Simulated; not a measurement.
**Effort and miss along a sweep of basis.ecutwfc: TlAgTe (Pnma, 12 atoms in the cell)**

Cell: a = 8.8065 Å, b = 4.8831 Å, c = 7.7965 Å, α = 90.00°, β = 90.00°, γ = 90.00°.

Computed with PBEsol, default PAW files made with PBE (plane waves).

Base settings: basis.ecutwfc = 420 eV; kpoints.mp_grid.grid = 2 3 2; hamiltonian.xc = pbesol; hamiltonian.pseudopotentials = {kind: paw} (the program's default PAW files); scf.occupations.method = cold; scf.occupations.width = 0.1 eV.

Misses are taken against the tightest run, 840 eV (width narrowed by the program to 0.0812 eV), which need not be fully converged itself. The energy is the free energy per atom.

The count of work is k-points × plane waves × bands × iterations; it is no time, and leaves out set-up, grids and terms that scale otherwise. 

The program's pressure holds its estimate of the finite-basis (Pulay) stress, which hides part of the cutoff error; the uncorrected pressure shows it.

The starting cell comes from a database of published, mostly measured structures (it also holds non-ambient and calculated ones), without a prior relaxation at this level. Its lattice was rescaled by a random factor within 2.5 % of one. The program's pressure includes its estimate of the finite-basis (Pulay) stress.

| basis.ecutwfc | energy less reference (meV/atom) | pressure less reference (GPa) | largest difference in the force on any atom (eV/Å) | uncorrected pressure less reference (GPa) | count of work / reference |
|---|---|---|---|---|---|
| 170 eV | 22554.00 | 1.94 | 0.630 | -528.46 | 0.091 |
| 210 eV | 5020.35 | -0.86 | 0.339 | -158.63 | 0.11 |
| 250 eV (width narrowed by the program to 0.0841 eV) | 949.64 | 0.34 | 0.057 | -40.29 | 0.18 |
| 295 eV (width narrowed by the program to 0.0817 eV) | 102.57 | 0.09 | 0.009 | -6.29 | 0.21 |
| 335 eV (width narrowed by the program to 0.0813 eV) | 9.21 | 0.01 | 0.002 | -0.71 | 0.25 |
| 380 eV (width narrowed by the program to 0.0812 eV) | 2.01 | 0.01 | 0.000 | -0.02 | 0.30 |
| 420 eV (width narrowed by the program to 0.0812 eV) | 1.35 | 0.00 | 0.000 | -0.03 | 0.35 |
| 485 eV (width narrowed by the program to 0.0812 eV) | 0.35 | 0.00 | 0.000 | -0.01 | 0.44 |
| 545 eV (width narrowed by the program to 0.0812 eV) | 0.23 | 0.00 | 0.000 | 0.00 | 0.52 |
| 630 eV (width narrowed by the program to 0.0812 eV) | 0.09 | 0.00 | 0.000 | 0.00 | 0.65 |
| 735 eV (width narrowed by the program to 0.0812 eV) | 0.03 | 0.00 | 0.000 | 0.00 | 0.82 |
| 840 eV (width narrowed by the program to 0.0812 eV) | 0.00 | 0.00 | 0.000 | 0.00 | 1.0 |

Coarsest setting among those run that, with all tighter ones, holds the energy within 5 meV/atom of the reference: 380 eV (width narrowed by the program to 0.0812 eV), off by 2.0 meV/atom; it needs 0.30 of the reference's count of work.

Coarsest setting among those run that, with all tighter ones, holds the energy within 1 meV/atom of the reference: 485 eV (width narrowed by the program to 0.0812 eV), off by 0.35 meV/atom; it needs 0.44 of the reference's count of work.

The step from 250 eV (width narrowed by the program to 0.0841 eV) to 630 eV (width narrowed by the program to 0.0812 eV): it takes the miss in the energy from 950 to 0.09 meV/atom, for 3.6 times the count of work.

Keys are those of the program.
